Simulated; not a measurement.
Band structure of Ta₃N (P1, 4 atoms in the cell).

```
CELL_PARAMETERS angstrom
      3.03222     0.00000     0.00000
     -1.51611     2.62598     0.00000
      0.00000     0.00000     7.52414
ATOMIC_POSITIONS crystal
  Ta 0.02740 0.99407 0.49389
  Ta 0.33016 0.67042 0.16700
  Ta 0.65330 0.31095 0.83413
  N  0.98914 0.02456 0.00498
```

Level of theory: PBEsol, PAW files made with PBE (plane waves).

Settings: basis.ecutwfc = 420 eV; kpoints.mp_grid.grid = 8 8 3; hamiltonian.xc = pbesol; hamiltonian.pseudopotentials = {kind: paw} (the program's default PAW files); scf.occupations.method = fermi_dirac; scf.occupations.width = 0.1 eV; kpoints.band_path.npoints = 8.

The starting cell comes from a database of computed structures (which also holds hypothetical and non-ambient phases and stackings), without a prior relaxation at this level. Its atoms were displaced at random from the sites of space group no. 164. Spin-orbit coupling is off. Spin polarisation is off.

Levels in eV from the Fermi level, bands 19 to 26:
```
point     19     20     21     22    23    24    25    26
-----  -----  -----  -----  -----  ----  ----  ----  ----
Γ      -1.56  -0.60  -0.58  -0.48  0.27  0.37  1.15  1.88
M      -3.01  -1.12  -0.64   0.25  0.84  1.06  3.16  3.96
K      -2.24  -1.38  -1.26  -0.42  0.31  0.43  2.88  3.36
A      -1.39  -1.21  -0.41  -0.37  0.62  0.67  0.98  1.32
L      -2.81  -1.31  -1.08   0.15  0.90  1.36  2.65  4.07
H      -2.23  -1.57  -1.32  -1.24  0.23  0.38  2.70  2.95
```

Bands cross the Fermi level along this path, so the cell is metallic at this level.

Keys are those of the program.
